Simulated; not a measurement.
Job for the program: R-CCSD(T)/aug-cc-pV(D+d)Z on PH3 (SMILES P) with ghost functions, monomers drawn apart or pushed together. Files ending in .json are basis or fitting sets from the Basis Set Exchange.

Input for the program:
```yaml
crystal:
  periodic: [false, false, false]
  atoms:
    - {symbol: P, position_ang: [-0.34391695, -0.01234497, -0.17922877]}
    - {symbol: H, position_ang: [0.09115328, -1.31062611, 0.18881513]}
    - {symbol: H, position_ang: [-0.02942802, -0.19998314, -1.55006455]}
    - {symbol: H, position_ang: [0.90720725, 0.58561092, 0.11644381]}
basis:
  gaussian:
    orbitals: aug-cc-pV_D+d_Z.json
    ghost_atoms:
      - {symbol: C, position_ang: [0.29937486, 1.28860042, 4.81458444]}
      - {symbol: C, position_ang: [0.56948310, -0.21356284, 4.83641297]}
      - {symbol: C, position_ang: [-0.71070417, -1.04201898, 4.90506552]}
      - {symbol: H, position_ang: [1.22612338, 1.86264808, 4.75541095]}
      - {symbol: H, position_ang: [-0.31986214, 1.56275629, 3.95723626]}
      - {symbol: H, position_ang: [-0.23107986, 1.60329653, 5.71669897]}
      - {symbol: H, position_ang: [1.20819412, -0.45720705, 5.69055144]}
      - {symbol: H, position_ang: [1.13923709, -0.49506845, 3.94581317]}
      - {symbol: H, position_ang: [-0.49670379, -2.11256741, 4.90995152]}
      - {symbol: H, position_ang: [-1.27753819, -0.81087884, 5.81032742]}
      - {symbol: H, position_ang: [-1.35830702, -0.83371788, 4.05014828]}
magnetization: {spin_polarized: false}
correlation: {method: ccsd_t, electrons: outside_noble_gas}
scf: {lower_state_search: off}
```

Output:

```
Functional definition: HF
[...]
these checks for a lower state are left out or cut short: stability, starts, cluster_reference, orbital_swaps, neighbouring_geometries, increment
integrals: 0.81 GiB planned
1619 factors; integrals over basis functions are off by at most 1.1e-3 eV
mean field: 0.52 GiB planned
mean field evaluation 1: about -9318.6969 eV, gradient 9.6e0 eV
mean field evaluation 2: about -9318.6972 eV, gradient 9.6e0 eV
mean field evaluation 4: about -9319.2811 eV, gradient 9.3e-1 eV
mean field evaluation 8: about -9319.2885 eV, gradient 2.9e-4 eV
mean field -9319.28852124 eV, -342.4775363149 hartree, gradient 4.2e-7 eV, S^2 0.000000; 0 other end points of the search recorded, 0 dependent functions left out
5 core orbitals not correlated
reference -9319.28852124 eV, -342.4775363149 hartree; 4, 4 occupied and 191, 191 virtual orbitals, 1619 factors
second order -3.87259888 eV of doubles, -0.00000000 eV of singles
coupled cluster: 1.16 GiB planned
cycle   1  -4.46995906 eV  change   -6.0e-1 eV  update   5.8e-2
cycle   2  -4.67917708 eV  change   -2.1e-1 eV  update   2.0e-2
cycle   3  -4.68868272 eV  change   -9.5e-3 eV  update   5.1e-3
cycle   4  -4.68741393 eV  change    1.3e-3 eV  update   1.6e-3
cycle   5  -4.68703254 eV  change    3.8e-4 eV  update   4.8e-4
cycle   6  -4.68698234 eV  change    5.0e-5 eV  update   1.4e-4
cycle   7  -4.68699226 eV  change   -9.9e-6 eV  update   5.2e-5
cycle   8  -4.68699951 eV  change   -7.3e-6 eV  update   1.9e-5
cycle   9  -4.68699857 eV  change    9.4e-7 eV  update   6.9e-6
perturbative correction -0.13072735 eV, -0.0048041414 hartree
Total energy: -9324.10624716 eV, -342.6545844768 hartree
Checks for a lower state left out: stability, starts, cluster_reference, orbital_swaps, neighbouring_geometries, increment
```

The calculation finished and met its thresholds.

Cost: around 3 core-minutes (rough).
